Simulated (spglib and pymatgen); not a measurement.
```cif
data_H10Cs6Pd2
_chemical_formula_sum 'Cs6 H10 Pd2'
_space_group_name_H-M_alt 'P4/mbm'
_space_group_IT_number 127
_space_group_name_Hall '-P 4 2ab'
_cell_length_a 8.18124
_cell_length_b 8.18124
_cell_length_c 6.29495
_cell_angle_alpha 90.000
_cell_angle_beta 90.000
_cell_angle_gamma 90.000
loop_
_atom_site_label
_atom_site_type_symbol
_atom_site_symmetry_multiplicity
_atom_site_Wyckoff_symbol
_atom_site_fract_x
_atom_site_fract_y
_atom_site_fract_z
_atom_site_occupancy
Cs1 Cs 2 a 0.00000 0.00000 0.00000 1
Cs2 Cs 4 h 0.18458 0.31542 0.50000 1
H1 H 2 b 0.50000 0.50000 0.50000 1
H2 H 8 k 0.39818 0.10182 0.18386 1
Pd1 Pd 2 d 0.00000 0.50000 0.00000 1
```

**Question.** What layers does a cut along (001) meet, and what is the surface unit cell?

**Answer.** Surface mesh 8.181 Å × 8.181 Å, angle 90.0°, area 66.93 Å². The stacking repeats (up to a lateral shift) every 6.295 Å. Layers (atoms within 0.1 Å grouped), per mesh:

```tsv
layer	height (Å)	atoms	gap to next (Å)
1	0.00	Cs4 H2	1.99
2	1.99	H4	1.16
3	3.15	Cs2 Pd2	1.16
4	4.30	H4	1.99
```

The structure is the DFT-relaxed one (GGA, GGA+U or r2SCAN) of Materials Project entry mp-643006. Worked out with spglib and pymatgen to 0.01 Å.
